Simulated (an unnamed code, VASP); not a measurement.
# Ti5Al3N8 (random alloy of the rock-salt TiN-AlN line, x = 0.375) in two plane-wave programs, part 2 of 2

Wanted: the spread between two codes on one cell, functional and k mesh. Of the first pair: The structure shown is the start of the unnamed-code relaxation below; VASP solves that cell, so the two are compared at the walk's first step.

VASP 6.6.1 and the unnamed code.

So far: The starting structure; the unnamed code: relaxation, PBE.

## 3. VASP: single point, PBE, start cell, pair 1

Level of this step: PBE, no spin polarisation; plane waves and PAW (Ti_sv, N, Al) (VASP).

The same cell, functional, mesh and smearing now go to VASP, with its own data sets.

Lines of VASP's logs that name or quote its potential files are left out.

INCAR reads:

```
SYSTEM = Ti5Al3N8
PREC = Accurate
ENCUT = 520
EDIFF = 1E-06
NELM = 120
ISMEAR = -1
SIGMA = 0.1
LREAL = Auto
ALGO = Normal
GGA = PE
NBANDS = 264
LASPH = .TRUE.
LORBIT = 11
LWAVE = .FALSE.
LCHARG = .FALSE.
ISIF = 2
GGA_COMPAT = .FALSE.
KPAR = 8
```

POSCAR reads:

```
Ti5Al3N8
1.0
    8.3650000000      0.0000000000      0.0000000000
    0.0000000000      8.3650000000      0.0000000000
    0.0000000000      0.0000000000      8.3650000000
Ti N Al
20 32 12
Direct
    0.0038852361      0.9985415421      0.9987447699
    0.2501016139      0.2513927077      0.9973699940
    0.0021518231      0.9983741781      0.4997130903
    0.9983502690      0.2490496115      0.7483562463
    0.2482127914      0.2540466228      0.5001195457
    0.9994979079      0.7514046623      0.2520143455
    0.0003825463      0.5020920502      0.5007531381
    0.0005499103      0.7518230723      0.7494680215
    0.2528750747      0.7504363419      0.4991034071
    0.4991751345      0.0000956366      0.9985176330
    0.5009563658      0.2514166169      0.2473759713
    0.7508427974      0.2468619247      0.9999043634
    0.5038852361      0.2508069337      0.7471249253
    0.5012671847      0.5003347280      0.0001912732
    0.4992588165      0.7441841004      0.2524805738
    0.7496712493      0.4997250448      0.2500418410
    0.7505917513      0.7492887029      0.0011835027
    0.5052361028      0.4954692170      0.4984459056
    0.7469575613      0.5007531381      0.7512014345
    0.7513448894      0.7505797968      0.5006694561
    0.2474357442      0.0020681411      0.9945008966
    0.2493962941      0.2534967125      0.2450687388
    0.9973699940      0.9995935445      0.2479019725
    0.0027375971      0.2521578004      0.0011954573
    0.2477585176      0.9993544531      0.5012671847
    0.2479856545      0.2484040646      0.7499701136
    0.0017692767      0.9995457262      0.7478780634
    0.9984817693      0.2504602510      0.5050209205
    0.2491572026      0.4972743574      0.9991631799
    0.2522295278      0.7506754334      0.2521219366
    0.9992946802      0.5011715481      0.2498147041
    0.9966646742      0.7465511058      0.9987925882
    0.2451643754      0.4992707711      0.5019844591
    0.2495158398      0.7504482965      0.7509742977
    0.0008965929      0.5002869097      0.7526957561
    0.9984698147      0.7510101614      0.5001793186
    0.7516676629      0.9989240885      0.0029288703
    0.7504004782      0.2517752540      0.2477226539
    0.5007531381      0.0020203228      0.2479378362
    0.4961386730      0.2526838016      0.0009802750
    0.7547041243      0.9955648536      0.5029647340
    0.7520621638      0.2495756127      0.7485594740
    0.4985056784      0.0012432756      0.7472564256
    0.4997609085      0.2520741184      0.5017931859
    0.7514763897      0.5005618649      0.0016258219
    0.7552301255      0.7510579797      0.2497549313
    0.4973221757      0.4987567244      0.2476150628
    0.4995815900      0.7523610281      0.0005140466
    0.7521578004      0.5060490137      0.4994142259
    0.7493126121      0.7516317992      0.7492408846
    0.5030842797      0.4997369994      0.7485236103
    0.4998326360      0.7527674836      0.5008846384
    0.0041721458      0.2481769277      0.2507591154
    0.2492289301      0.9990794979      0.2527077107
    0.2473281530      0.0005618649      0.7539748954
    0.0002869097      0.5014823670      0.0007172744
    0.2482008368      0.5030005977      0.2512253437
    0.2527077107      0.7536282128      0.0052241482
    0.2504722056      0.5002749552      0.7484040646
    0.7493604304      0.0000836820      0.2467184698
    0.4999402271      0.9981470412      0.5030484160
    0.7470651524      0.0013150030      0.7518947998
    0.7519187089      0.2501135684      0.4995457262
    0.5000956366      0.7494560669      0.7531858936
```

KPOINTS reads:

```
Automatic mesh
0
Gamma
2 2 2
0 0 0
```

Potentials, in the order of the species: Ti_sv, N and Al (PBE family, release 64).

Run with:

```
> mpirun -np 8 vasp_std
```

Numbers of over 12 decimals in the logs are rounded to 6 here.

The program printed:

```text
[banner, memory and clock lines left out]
running    8 mpi-ranks, on    1 nodes
[...]
|                                                                             |
|           W    W    AA    RRRRR   N    N  II  N    N   GGGG   !!!           |
|           W    W   A  A   R    R  NN   N  II  NN   N  G    G  !!!           |
|           W    W  A    A  R    R  N N  N  II  N N  N  G       !!!           |
|           W WW W  AAAAAA  RRRRR   N  N N  II  N  N N  G  GGG   !            |
|           WW  WW  A    A  R   R   N   NN  II  N   NN  G    G                |
|           W    W  A    A  R    R  N    N  II  N    N   GGGG   !!!           |
|                                                                             |
|     For optimal performance we recommend to set                             |
|       NCORE = 2 up to number-of-cores-per-socket                            |
|     NCORE specifies how many cores store one orbital (NPAR=cpu/NCORE).      |
|     This setting can greatly improve the performance of VASP for DFT.       |
|     The default, NCORE=1 might be grossly inefficient on modern             |
|     multi-core architectures or massively parallel machines. Do your        |
|     Unfortunately you need to use the default for GW and RPA                |
|     calculations (for HF NCORE is supported but not extensively tested      |
|     yet).                                                                   |
|                                                                             |

 LDA part: xc-table for (Slater+PW92), standard interpolation
 POSCAR, INCAR and KPOINTS ok, starting setup
[...]
entering main loop
       N       E                     dE             d eps       ncg     rms          rms(c)
DAV:   1     0.680952665454E+04    0.68095E+04   -0.19783E+05  4224   0.195E+03
DAV:   2     0.853622728780E+03   -0.59559E+04   -0.57233E+04  4224   0.624E+02
DAV:   3    -0.517583110656E+03   -0.13712E+04   -0.13160E+04  5480   0.252E+02
DAV:   4    -0.670833750996E+03   -0.15325E+03   -0.15164E+03  6088   0.864E+01
[...]
DAV:  22    -0.558047666958E+03   -0.53387E-06   -0.12851E-05  5656   0.177E-02    0.864E-03
DAV:  23    -0.558047668408E+03   -0.14506E-05   -0.33462E-06  3680   0.989E-03    0.363E-03
DAV:  24    -0.558047668898E+03   -0.48978E-06   -0.13550E-06  3128   0.691E-03
   1 F= -.55804767E+03 E0= -.55764323E+03  d E =-.808873E+00
```

OUTCAR, selected parts (step 3):

```text
  Total       18.1111190     17.9210133     15.6004732     -1.1159204      1.4121062      1.2776498
  in kB       49.5744645     49.0540997     42.7022262     -3.0545411      3.8652724      3.4972332
  external PRESSURE =      47.1102635 kB  Pullay stress =       0.0000000 kB

 POSITION                                       TOTAL-FORCE (eV/Angst)
 -----------------------------------------------------------------------------------
      0.03250      8.35280      8.35450        -1.152942      0.182290     -0.537842
      2.09210      2.10290      8.34300         0.936999     -0.296009     -0.401001
      0.01800      8.35140      4.18010         0.057212     -1.029203      0.628631
      8.35120      2.08330      6.26000         0.196538      0.140048      0.556526
      2.07630      2.12510      4.18350         0.183873      0.031817      0.551244
      8.36080      6.28550      2.10810        -0.796354     -0.190258      0.881882
      0.00320      4.20000      4.18880        -0.556535      0.978636      0.423323
      0.00460      6.28900      6.26930        -0.671618     -0.121869     -0.998717
      2.11530      6.27740      4.17500        -1.510783     -0.649565      0.124251
      4.17560      0.00080      8.35260         0.586818      1.464006      0.466495
      4.19050      2.10310      2.06930        -0.187745      1.028446     -0.546003
      6.28080      2.06500      8.36420        -1.011940      0.786018     -0.429588
      4.21500      2.09800      6.24970        -0.579123      0.802189      1.444608
      4.19310      4.18530      0.00160         0.819580     -1.029807      0.462234
[...]
-----------------------------------------------------------------------------------
    total drift:                               -0.047145     -0.032801      0.030865

  FREE ENERGIE OF THE ION-ELECTRON SYSTEM (eV)
  ---------------------------------------------------
  free  energy   TOTEN  =      -558.0476688981 eV

  energy  without entropy=     -557.2387963027  energy(sigma->0) =     -557.64323260

[... 1 further part left out ...]
```

This run has no spin polarisation, so a moment on Ti, if there is one, isn't seen.

## 4. Side by side

Known differences besides the potentials themselves: the cutoff is 420 eV in the unnamed code and 520 eV in VASP (PREC = Accurate, projectors in real space). Total energies have different zeros and are not compared.

Forces on 8 of the 64 atoms, those with the largest forces and the largest differences (eV/Å; atoms numbered as in POSCAR):

```csv
atom,"unnamed code x, y, z","VASP x, y, z"
Ti11,"-0.181, 1.044, -0.572","-0.188, 1.028, -0.546"
N28,"-1.370, 0.017, -2.163","-1.388, 0.017, -2.185"
N31,"1.674, -1.380, -1.159","1.693, -1.397, -1.177"
N38,"1.415, -1.790, 1.741","1.433, -1.809, 1.760"
N41,"-1.772, 2.128, -0.265","-1.791, 2.149, -0.267"
N44,"1.583, -1.933, -0.503","1.600, -1.952, -0.508"
N49,"-0.103, -2.139, 0.118","-0.101, -2.155, 0.117"
N51,"-2.048, 1.438, 0.159","-2.069, 1.456, 0.159"
```

The forces differ by 11 meV/Å r.m.s., which is 1.3 % of the r.m.s. force of 0.867 eV/Å (both taken over all components).

## 5. The unnamed code: relaxation, PBE

This run makes the geometry at which the two programs are then compared. The cell compared in this pair holds 591.23 Å³, against 585.33 Å³ for the pair before.

The structure compared here is the end of the unnamed-code relaxation.

This is the run of step 2 again, met here at its other cell.

## 6. VASP: single point, PBE, relaxed cell, pair 2

The same cell, functional, mesh and smearing now go to VASP, with its own data sets.

Changes to INCAR since step 3:

```diff
@@ -2,3 +2,3 @@
 PREC = Accurate
-ENCUT = 520
+ENCUT = 600
 EDIFF = 1E-06
```

POSCAR reads:

```
Ti5Al3N8
1.0
    8.3965230000     -0.0137490000      0.0078100000
   -0.0137490000      8.3963810000      0.0078350000
    0.0078100000      0.0078350000      8.3862970000
Ti N Al
20 32 12
Direct
    0.9956000000      0.9996000000      0.9959600000
    0.2569600000      0.2461000000      0.9955800000
    0.0044000000      0.9935500000      0.5046100000
    0.9996600000      0.2508500000      0.7500900000
    0.2509000000      0.2549000000      0.5042300000
    0.9921900000      0.7502600000      0.2537900000
    0.9978800000      0.5046200000      0.5026100000
    0.9930300000      0.7501500000      0.7464200000
    0.2438500000      0.7453200000      0.4965300000
    0.5052100000      0.0066400000      0.0036900000
    0.5002600000      0.2583400000      0.2464300000
    0.7458900000      0.2526400000      0.9975700000
    0.5003600000      0.2574800000      0.7537700000
    0.5075600000      0.4958600000      0.0019700000
    0.5074900000      0.7430100000      0.2501100000
    0.7450700000      0.5054300000      0.2501000000
    0.7503900000      0.7471500000      0.0017500000
    0.5033700000      0.5001100000      0.4984300000
    0.7507300000      0.4997700000      0.7501100000
    0.7546800000      0.7429700000      0.4982600000
    0.2502600000      0.9935300000      0.9995000000
    0.2435200000      0.2476500000      0.2504100000
    0.0028300000      0.0069800000      0.2497800000
    0.0012000000      0.2566700000      0.0068200000
    0.2570000000      0.0002500000      0.5007100000
    0.2501600000      0.2468000000      0.7492000000
    0.0036800000      0.0003400000      0.7510000000
    0.9938300000      0.2493200000      0.4933700000
    0.2454000000      0.5054600000      0.0000500000
    0.2497600000      0.7529900000      0.2441300000
    0.0090600000      0.4938000000      0.2444100000
    0.0073900000      0.7429200000      0.0004500000
    0.2500500000      0.4988900000      0.5008800000
    0.2554000000      0.7530000000      0.7552100000
    0.0119400000      0.4998100000      0.7585400000
    0.9997700000      0.7494200000      0.4995100000
    0.7516100000      0.0004600000      0.9993300000
    0.7567200000      0.2414500000      0.2557800000
    0.4975300000      0.0007500000      0.2560700000
    0.5010900000      0.2507400000      0.0007000000
    0.7450500000      0.0051100000      0.5001400000
    0.7507000000      0.2385800000      0.7416500000
    0.4975300000      0.9951200000      0.7450000000
    0.5076100000      0.2431300000      0.4997500000
    0.7626900000      0.4998500000      0.0000100000
    0.7490800000      0.7661200000      0.2498500000
    0.4843700000      0.5014300000      0.2503500000
    0.4932900000      0.7508600000      0.9942900000
    0.7506700000      0.4878400000      0.5001900000
    0.7398300000      0.7618200000      0.7497100000
    0.4886900000      0.5106700000      0.7505000000
    0.4996600000      0.7572200000      0.5059200000
    0.9997700000      0.2507400000      0.2501000000
    0.2506800000      0.9998300000      0.2501000000
    0.2565400000      0.9939800000      0.7501100000
    0.0048700000      0.4993700000      0.0025000000
    0.2449400000      0.5002900000      0.2435300000
    0.2509100000      0.7500300000      0.0008000000
    0.2504400000      0.5091000000      0.7570700000
    0.7502300000      0.0055700000      0.2566700000
    0.5004900000      0.9996000000      0.4994000000
    0.7414200000      0.0000800000      0.7431300000
    0.7511500000      0.2456400000      0.4977000000
    0.4979700000      0.7525500000      0.7500900000
```

KPOINTS is that of step 3.

Run with:

```
> mpirun -np 8 vasp_std
```

The program printed:

```text
[banner, memory and clock lines left out]
running    8 mpi-ranks, on    1 nodes
[...]
[... a notice as in an earlier step ...]

 LDA part: xc-table for (Slater+PW92), standard interpolation
 POSCAR, INCAR and KPOINTS ok, starting setup
[...]
entering main loop
       N       E                     dE             d eps       ncg     rms          rms(c)
DAV:   1     0.718688432926E+04    0.71869E+04   -0.21638E+05  4224   0.215E+03
DAV:   2     0.949249803172E+03   -0.62376E+04   -0.60057E+04  4224   0.666E+02
DAV:   3    -0.508823937789E+03   -0.14581E+04   -0.13915E+04  5480   0.265E+02
DAV:   4    -0.677126825171E+03   -0.16830E+03   -0.16679E+03  6144   0.924E+01
[...]
DAV:  22    -0.561677124431E+03   -0.13137E-05   -0.72606E-06  4952   0.123E-02    0.633E-03
DAV:  23    -0.561677125497E+03   -0.10660E-05   -0.29852E-06  3504   0.933E-03    0.411E-03
DAV:  24    -0.561677125734E+03   -0.23671E-06   -0.10835E-06  2872   0.628E-03
   1 F= -.56167713E+03 E0= -.56134211E+03  d E =-.670030E+00
```

OUTCAR, selected parts (step 6):

```text
  Total        0.1943000      0.2054744      0.3021572     -0.0331412      0.0002324      0.0111949
  in kB        0.5265304      0.5568117      0.8188108     -0.0898087      0.0006298      0.0303369
  external PRESSURE =       0.6340510 kB  Pullay stress =       0.0000000 kB

 POSITION                                       TOTAL-FORCE (eV/Angst)
 -----------------------------------------------------------------------------------
      8.35361      8.38714      8.36802         0.001524      0.000917      0.005898
      2.16196      2.07062      8.35316        -0.009698      0.001860      0.006704
      0.02723      8.34612      4.23963         0.000107      0.008384     -0.002149
      8.39608      2.09836      6.30025        -0.002150      0.003490      0.001236
      2.10712      2.14074      4.23258         0.001838     -0.000311     -0.003936
      8.32261      6.28782      2.14199         0.007217     -0.000759     -0.009215
      8.37571      4.22720      4.22678        -0.001115     -0.008911     -0.003254
      8.33351      6.29074      6.27333         0.000574     -0.004679      0.010786
      2.04112      6.25853      4.17179         0.010179      0.002355     -0.003228
      4.24194      0.04883      0.03494        -0.000679     -0.009102      0.003930
      4.19882      2.16417      2.07257         0.000491     -0.009948      0.005224
      6.26720      2.11882      8.37372         0.009153      0.002380      0.003150
      4.20363      2.16093      6.32726         0.003105     -0.001290     -0.007027
      4.25494      4.15647      0.02437        -0.000048      0.009605     -0.004330
[...]
-----------------------------------------------------------------------------------
    total drift:                                0.016638     -0.002747      0.010564

  FREE ENERGIE OF THE ION-ELECTRON SYSTEM (eV)
  ---------------------------------------------------
  free  energy   TOTEN  =      -561.6771257336 eV

  energy  without entropy=     -561.0070953526  energy(sigma->0) =     -561.34211054

[... 1 further part left out ...]
```

The run ends at a pressure of 0.06 GPa, with forces up to 0.026 eV/Å.

## 7. Differences

What differs besides the data sets and the points named for the pairs above, as far as they apply: the cutoff is 420 eV in the unnamed code and 600 eV in VASP (PREC = Accurate, projectors in real space). Total energies have different zeros and are not compared.

Compared:

```csv
quantity,unnamed code,VASP,difference
pressure (GPa),0.01,0.06,-0.05
```

The largest component of a force difference here is 19 meV/Å.

## 8. Outcome

```
r.m.s. force difference (single point, PBE, start cell, pair 1)   : 1.3 % of the r.m.s. force
difference in pressure (single point, PBE, relaxed cell, pair 2)  : -0.051 GPa
r.m.s. force difference (single point, PBE, relaxed cell, pair 2) : 8.7 meV/Å
```

**Reading.** The r.m.s. force difference is 8.7 meV/Å (single point, PBE, relaxed cell, pair 2), within the 12 meV/Å picked in this series as the mark of a large difference. Such differences can come from data sets, numerical settings and the points named under the comparisons, not from the functional's error against experiment.

[Lines on the potential files, build, host, timing and source positions are cut from VASP's logs without a mark.]

[Logs are printed without paths, hosts, clocks, repeated set-up lines and the standing remarks that a program may print on its own settings, such as how far it seeks lower states.]

[Hosts, paths, dates, database ids (printed as entryN), source tags and the programs' standing remarks are cut or masked in the printed files.]

[VASP runs that did not converge can be left out without a line of their own.]
